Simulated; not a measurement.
# Transmission past a defect: armchair graphene nanoribbon (N = 6, H edges), Mn in place of one edge or surface C

Aim: how much does this defect scatter, and at which energies?

Calculated with an electronic-structure code; DFT PBE, plane waves, PAW; relaxation of a wire's period, in the first sound run; inputs show where later runs differ.

Report form: the programs' logs are mostly left out.

### Step 1. The starting structure

The cell holds 16 atoms: 12 C and 4 H. Its edges and angles: a = 15.002 Å, b = 7.000 Å, c = 4.260 Å, α = 90.0°, β = 90.0°, γ = 90.0°. Vacuum lies along a and b. The structure's axis is c.

### Step 2. Relaxation of atoms and period

Band widths follow the bond lengths, so the wire is relaxed first. The atoms and the third cell vector are free; the box across stays fixed as vacuum. A Fermi-Dirac smearing is set since the result may be a metal. The pressure printed is a third of the stress's trace over the whole box, vacuum included; only the stress along the axis is relaxed.

The input, input.yaml:

```yaml
crystal:
  lattice:
    - [15.002, 0.0, 0.0]
    - [0.0, 7.0, 0.0]
    - [0.0, 0.0, 4.26]
  atoms:
    - { symbol: C, position: [0.295070469, 0.5, 0.0] }
    - { symbol: C, position: [0.459016086, 0.5, 0.0] }
    - { symbol: C, position: [0.622961703, 0.5, 0.0] }
    - { symbol: C, position: [0.295070469, 0.5, 0.333333333] }
    - { symbol: C, position: [0.459016086, 0.5, 0.333333333] }
    - { symbol: C, position: [0.622961703, 0.5, 0.333333333] }
    - { symbol: H, position: [0.766702755, 0.5, 0.374413146] }
    - { symbol: H, position: [0.233302226, 0.5, 0.458920188] }
    - { symbol: C, position: [0.377043278, 0.5, 0.5] }
    - { symbol: C, position: [0.540988895, 0.5, 0.5] }
    - { symbol: C, position: [0.704934512, 0.5, 0.5] }
    - { symbol: C, position: [0.377043278, 0.5, 0.833333333] }
    - { symbol: C, position: [0.540988895, 0.5, 0.833333333] }
    - { symbol: C, position: [0.704934512, 0.5, 0.833333333] }
    - { symbol: H, position: [0.233302226, 0.5, 0.874413146] }
    - { symbol: H, position: [0.766702755, 0.5, 0.958920188] }
kpoints:
  mp_grid: { grid: [1, 1, 19] }
scf:
  occupations: { method: fermi_dirac, width: 0.05 }
hamiltonian:
  xc: pbe
relax:
  cell: { fix: [a, b, alpha, beta, gamma] }
  max_steps: 60
```

Launch:

```sh
$ dft run input.yaml --threads 4 --pin off --max-ram 16384MiB --backend cpu --events-out ev --progress --plain --runs-dir out
```

Wall time 17 s (4 threads of Arm Neoverse V1, shared host); peak memory 0.87 GiB; 64 s of CPU time.

The steps of the relaxation:

| step | energy less that of the first step (eV) | largest force component (eV/Å) | pressure (GPa) | volume (Å³) |
| --- | --- | --- | --- | --- |
| 1 | 0.0000 | 2.2187 | 0.41 | 447.36 |
| 2 | -0.2095 | 0.5990 | 0.11 | 452.00 |
| 3 | -0.2269 | 0.0816 | 0.07 | 452.64 |
| 4 | -0.2271 | 0.0328 | 0.03 | 452.82 |
| 5 | -0.2271 | 0.0034 | 0.03 | 452.80 |
| 6* | -0.2324 | 0.0028 | 0.05 | 452.80 |

Relaxation steps marked * repeat the geometry before them on a plane-wave basis chosen anew for their cell, so energy and pressure can jump there.

The run keeps the 8 symmetry operations that it works with, so distortions that break them were not tested.

| cell as run | before | after | change |
| --- | --- | --- | --- |
| c (Å) | 4.260 | 4.312 | +1.2 % |

The atoms that moved most (Å, along periodic axes as changes of fractional coordinates times the final cell, across vacuum about the mean position):

```csv
atom,dx,dy,dz,length
H8,-0.006,0.000,-0.059,0.060
H16,0.006,0.000,-0.059,0.060
H15,-0.006,0.000,0.059,0.060
H7,0.006,0.000,0.059,0.060
C1,0.027,0.000,0.031,0.041
C11,-0.027,0.000,0.031,0.041
C4,0.027,0.000,-0.031,0.041
C14,-0.027,0.000,-0.031,0.041
```

This step gave:

* cell length along the wire: 4.312 Å

The cell's length comes to 4.312 Å with spin left out.

### Step 3. The wire at its relaxed period

This step: DFT PBE, plane waves, PAW; channels and complex bands of a perfect wire.

At the relaxed period the Bloch states of the perfect wire are found at each energy: those that move forward count the open channels, and those that decay describe how a disturbance dies away inside the wire itself. An energy step of 0.035 eV is under the 0.039 eV that the program asks for its thermal average at 300 K.

The input, input.yaml:

```yaml
crystal:
  lattice:
    - [15.002, 0.0, 0.0]
    - [0.0, 7.0, 0.0]
    - [0.0, 0.0, 4.3118171756]
  atoms:
    - { symbol: C, position: [0.296865116, 0.5, 0.007077224] }
    - { symbol: C, position: [0.458616958, 0.5, 0.000435019] }
    - { symbol: C, position: [0.623195498, 0.5, 0.998311204] }
    - { symbol: C, position: [0.296865116, 0.5, 0.326256109] }
    - { symbol: C, position: [0.458616958, 0.5, 0.332898314] }
    - { symbol: C, position: [0.623195498, 0.5, 0.33502213] }
    - { symbol: H, position: [0.767085672, 0.5, 0.38817803] }
    - { symbol: H, position: [0.232914328, 0.5, 0.445155303] }
    - { symbol: C, position: [0.376804502, 0.5, 0.498311204] }
    - { symbol: C, position: [0.541383042, 0.5, 0.500435019] }
    - { symbol: C, position: [0.703134884, 0.5, 0.507077224] }
    - { symbol: C, position: [0.376804502, 0.5, 0.83502213] }
    - { symbol: C, position: [0.541383042, 0.5, 0.832898314] }
    - { symbol: C, position: [0.703134884, 0.5, 0.826256109] }
    - { symbol: H, position: [0.232914328, 0.5, 0.88817803] }
    - { symbol: H, position: [0.767085672, 0.5, 0.945155303] }
kpoints:
  mp_grid: { grid: [1, 1, 19] }
scf:
  occupations: { method: fermi_dirac, width: 0.05 }
hamiltonian:
  xc: pbe
output:
  transmission:
    e_range: [-1.26, 1.26]
    de: 0.035
    kmesh: [1, 1]
    reduced_basis: true
    leads: [[0, 0]]
basis:
  ecutwfc: "350 eV"
```

Elapsed: 19 min, on 4 threads; peak memory 5.3 GiB.

This step gave:

| Item | Value |
| --- | --- |
| channels at the energy nearest the Fermi level, one spin | 0 |
| conductance of the lead as this run defines it | 9.37e-10 G₀ |
| slowest decay in the lead at the energy nearest the Fermi level | 0.0857 Å⁻¹ |
| band gap | 1.112 eV |

Table of open channels of the lead, one spin by energy, zero at the Fermi level:

```
energy (eV)  open channels of the lead, one spin
     -1.190                                    1
     -1.085                                    1
     -1.015                                    1
     -0.910                                    1
     -0.805                                    1
     -0.700                                    1
     -0.595                                    1
     -0.490                                    0
     -0.385                                    0
     -0.315                                    0
     -0.210                                    0
     -0.105                                    0
      0.000                                    0
      0.105                                    0
      0.210                                    0
      0.315                                    0
      0.385                                    0
      0.490                                    0
      0.595                                    1
      0.700                                    1
      0.805                                    1
      0.910                                    1
      1.015                                    1
      1.085                                    1
      1.190                                    1
```

The slowest values at each energy, most degenerate partners merged, listed up to 1.5 1/Å. Table of Im kz of the slowest decaying states by energy, zero at the Fermi level:

```csv
energy (eV),decay 1 (Å⁻¹),decay 2 (Å⁻¹),decay 3 (Å⁻¹),decay 4 (Å⁻¹)
-1.190,0.170,0.468,0.479,0.486
-1.085,0.178,0.473,0.486,0.495
-1.015,0.182,0.476,0.489,0.500
-0.910,0.188,0.480,0.495,0.506
-0.805,0.193,0.484,0.500,0.509
-0.700,0.197,0.487,0.505,0.511
-0.595,0.200,0.491,0.509,0.512
-0.490,0.0433,0.202,0.494,0.511
-0.385,0.0633,0.204,0.497,0.509
-0.315,0.0717,0.204,0.498,0.507
-0.210,0.0800,0.204,0.501,0.503
-0.105,0.0844,0.204,0.498,0.503
0.000,0.0857,0.202,0.492,0.505
0.105,0.0839,0.200,0.485,0.507
0.210,0.0789,0.197,0.477,0.509
0.315,0.0698,0.194,0.468,0.510
0.385,0.0607,0.191,0.461,0.511
0.490,0.0381,0.186,0.450,0.512
0.595,0.180,0.438,0.513,0.535
0.700,0.173,0.424,0.513,0.536
0.805,0.166,0.408,0.514,0.536
0.910,0.156,0.391,0.514,0.536
1.015,0.146,0.371,0.514,0.535
1.085,0.138,0.356,0.514,0.535
1.190,0.123,0.331,0.513,0.534
```

By hand: a barrier of this wire, of length L, would pass T ∝ exp(−2κL) at this energy; with κ = 0.0857 Å⁻¹ one decade takes ln 10 / (2κ) = 13.4 Å.

At the computed energy nearest the Fermi level there are 0 channels a spin, and the thermal average gives 9.4e-10 G₀; the gap is 1.11 eV.

### Step 4. Relaxation of the scattering region

This step: DFT PBE, plane waves, PAW; relaxation of a junction in a wire, ends held.

System of this step: armchair graphene nanoribbon (N = 6, H edges), Mn in place of one edge or surface C. The cell holds 112 atoms: 83 C, 28 H and 1 Mn. Its edges and angles: a = 15.002 Å, b = 7.000 Å, c = 30.183 Å, α = 90.0°, β = 90.0°, γ = 90.0°. Regions: held atoms, 64 atoms (48 C and 16 H); free atoms, 48 atoms (35 C, 12 H and 1 Mn). Vacuum lies along a and b. The structure's axis is c.

48 atoms at the defect are free to relax, while 64 stay where the perfect wire has them, so that the ends still repeat as a lead. The cutoff is set under the files' recommended one to save time.

The input, input.yaml:

```yaml
crystal:
  lattice:
    - [15.002, 0.0, 0.0]
    - [0.0, 7.0, 0.0]
    - [0.0, 0.0, 30.1827202293]
  atoms:
    - { symbol: C, position: [0.296865116, 0.5, 0.001011032] }
    - { symbol: C, position: [0.458616958, 0.5, 6.2146e-05] }
    - { symbol: C, position: [0.623195498, 0.5, 0.999758743] }
    - { symbol: C, position: [0.296865116, 0.5, 0.046608016] }
    - { symbol: C, position: [0.458616958, 0.5, 0.047556902] }
    - { symbol: C, position: [0.623195498, 0.5, 0.047860304] }
    - { symbol: H, position: [0.767085672, 0.5, 0.055454004] }
    - { symbol: H, position: [0.232914328, 0.5, 0.063593615] }
    - { symbol: C, position: [0.376804502, 0.5, 0.071187315] }
    - { symbol: C, position: [0.541383042, 0.5, 0.071490717] }
    - { symbol: C, position: [0.703134884, 0.5, 0.072439603] }
    - { symbol: C, position: [0.376804502, 0.5, 0.119288876] }
    - { symbol: C, position: [0.541383042, 0.5, 0.118985473] }
    - { symbol: C, position: [0.703134884, 0.5, 0.118036587] }
    - { symbol: H, position: [0.232914328, 0.5, 0.126882576] }
    - { symbol: H, position: [0.767085672, 0.5, 0.135022186] }
    - { symbol: C, position: [0.296865116, 0.5, 0.143868175] }
    - { symbol: C, position: [0.458616958, 0.5, 0.142919288] }
    - { symbol: C, position: [0.623195498, 0.5, 0.142615886] }
    - { symbol: C, position: [0.296865116, 0.5, 0.189465158] }
    - { symbol: C, position: [0.458616958, 0.5, 0.190414045] }
    - { symbol: C, position: [0.623195498, 0.5, 0.190717447] }
    - { symbol: H, position: [0.767085672, 0.5, 0.198311147] }
    - { symbol: H, position: [0.232914328, 0.5, 0.206450758] }
    - { symbol: C, position: [0.376804502, 0.5, 0.214044458] }
    - { symbol: C, position: [0.541383042, 0.5, 0.21434786] }
    - { symbol: C, position: [0.703134884, 0.5, 0.215296746] }
    - { symbol: C, position: [0.376804502, 0.5, 0.262146019] }
    - { symbol: C, position: [0.541383042, 0.5, 0.261842616] }
    - { symbol: C, position: [0.703134884, 0.5, 0.26089373] }
[... 76 atom lines left out ...]
    - { symbol: C, position: [0.703134884, 0.5, 0.929582461] }
    - { symbol: C, position: [0.376804502, 0.5, 0.976431733] }
    - { symbol: C, position: [0.541383042, 0.5, 0.976128331] }
    - { symbol: C, position: [0.703134884, 0.5, 0.975179444] }
    - { symbol: H, position: [0.232914328, 0.5, 0.984025433] }
    - { symbol: H, position: [0.767085672, 0.5, 0.992165043] }
magnetization:
  spin_polarized: true
kpoints:
  mp_grid: { grid: [1, 1, 1] }
scf:
  occupations: { method: fermi_dirac, width: 0.1 }
hamiltonian:
  xc: pbe
relax:
  constraints:
    - { sites: [0, 1, 2, 3, 4, 5, 6, 7, 8, 9, 10, 11, 12, 13, 14, 15, 16, 17, 18, 19, 20, 21, 22, 23, 24, 25, 26, 27, 28, 29, 30, 31, 80, 81, 82, 83, 84, 85, 86, 87, 88, 89, 90, 91, 92, 93, 94, 95, 96, 97, 98, 99, 100, 101, 102, 103, 104, 105, 106, 107, 108, 109, 110, 111] }
  f_tol: 0.06
  max_steps: 35
basis:
  ecutwfc: "350 eV"
```

The job ended after 12 min (4 threads; peak memory 4 GiB; 48 min of CPU time).

The steps of the relaxation:

```csv
step,energy less that of the first step (eV),largest force component (eV/Å)
1,0.0000,14.5763
2,-3.1739,7.8011
3,-4.8354,2.1503
4,-5.1209,0.8713
5,-5.2455,0.6468
6,-5.3367,0.6677
7,-5.4561,0.5171
8,-5.5319,0.4925
9,-5.5843,0.6849
10,-5.6112,0.5389
11,-5.6290,0.3054
12,-5.6384,0.0730
13,-5.6444,0.1303
14,-5.6512,0.0609
15,-5.6564,0.0878
16,-5.6612,0.0660
17,-5.6640,0.0733
18,-5.6652,0.0685
19,-5.6662,0.0485
20,-5.6662,0.0481
```

The atoms that moved most (Å):

```csv
atom,dx,dy,dz,length
H56,-0.219,-2.244,-0.579,2.328
Mn52,-0.442,-1.283,0.061,1.358
H47,0.064,0.670,0.012,0.673
H48,-0.022,-0.335,0.002,0.336
H55,-0.008,-0.275,-0.006,0.275
C46,-0.019,-0.260,0.000,0.260
C59,-0.007,-0.243,-0.003,0.243
H39,-0.009,-0.238,0.001,0.238
```

Numbers from this step:

* energy at zero smearing: -25162.8179 eV
* total moment: 3.000 μB
* absolute moment: 4.582 μB

Site moment by element, in μB:

```
element  atoms  mean  spread (r.m.s.)  least  largest
      C     83  0.00             0.01  -0.07     0.03
      H     28  0.00             0.01  -0.03     0.01
     Mn      1  2.33             0.00   2.33     2.33
```

The atoms farthest from the mean of their element:

```
atom        x, y, z (Å)  site moment (μB)
 C57  5.67, 3.30, 15.12             -0.07
 C49  4.41, 3.62, 12.90             -0.06
 C44  5.63, 3.49, 12.22              0.03
 C50  6.86, 3.35, 12.94             -0.03
 H56  3.28, 1.26, 14.28             -0.03
 C53  6.87, 3.31, 14.38              0.02
 C60  5.67, 3.42, 16.55              0.01
 C51  9.33, 3.28, 12.93             -0.01
```

The largest force component on a free atom ends at 0.048 eV/Å, under the limit of 0.06. Mn ends nearest to H at 1.64 Å, C at 1.80 Å and C at 1.90 Å; its sphere holds +2.33 μB.

(Continued in part 2 of 2.)

[Logs are printed without paths, hosts, clocks, repeated set-up lines and the standing remarks that a program may print on its own settings, such as how far it seeks lower states.]

[Hosts, paths, dates, database ids (printed as entryN), source tags and the programs' standing remarks are cut or masked in the printed files.]
